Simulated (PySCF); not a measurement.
Gas-phase reaction: 2 SbF3 + 3 I2 → 2 SbI3 + 6 F

Energies from PySCF, thermal terms from the rigid-rotor harmonic-oscillator model, ideal gas at 1 bar. † marks an energy on the PBE0/def2-TZVP geometry and frequencies; other levels use their own. MP2 freezes the core. Open shells (unrestricted): F (multiplicity 2); the rest are closed-shell singlets. Spin-orbit splitting is ignored; it lowers the true energy and changes the entropy of F. B3LYP is the form with VWN-RPA correlation. I, Sb: scalar-relativistic def2 core potential, no spin-orbit coupling. MP2 isn't extrapolated to the basis-set limit.

| level | ΔH°(298 K), kJ |
|---|---|
| B3LYP/def2-TZVP† | 1876 |
| MP2/def2-SVP† | … |
| PBE0/def2-TZVP | 1804 |
| r2SCAN/def2-TZVP† | … |
| ωB97X-V/def2-TZVP† | 1896 |

Task: Complete the blanks.

Result: 
- MP2/def2-SVP†, ΔH°(298 K), kJ: 1719
- r2SCAN/def2-TZVP†, ΔH°(298 K), kJ: 1863
